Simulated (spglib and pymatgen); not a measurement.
## PrO$_{2}$ in Fm-3m

Space group Fm-3m (No. 225); a = 5.7251 Å, b = 5.7251 Å, c = 5.7251 Å, α = 90.00°, β = 90.00°, γ = 90.00°

```csv
atom,site,symmetry,x,y,z
Pr,4a,m-3m,0.0000,0.0000,0.0000
O,8c,-43m,0.2500,0.2500,0.2500
```

Q: What layers does a cut along (110) meet, and what is the surface unit cell?

A: Surface mesh 4.048 Å × 5.725 Å, angle 90.0°, area 23.18 Å². The stacking repeats (up to a lateral shift) every 2.024 Å. Layers (atoms within 0.1 Å grouped), per mesh:

| layer | height (Å) | atoms | gap to next (Å) |
|---|---|---|---|
| 1 | 0.00 | O2 Pr | 2.02 |

Coordinates from mp-1302 of the Materials Project (computed, not measured). Worked out with spglib and pymatgen to 0.01 Å.
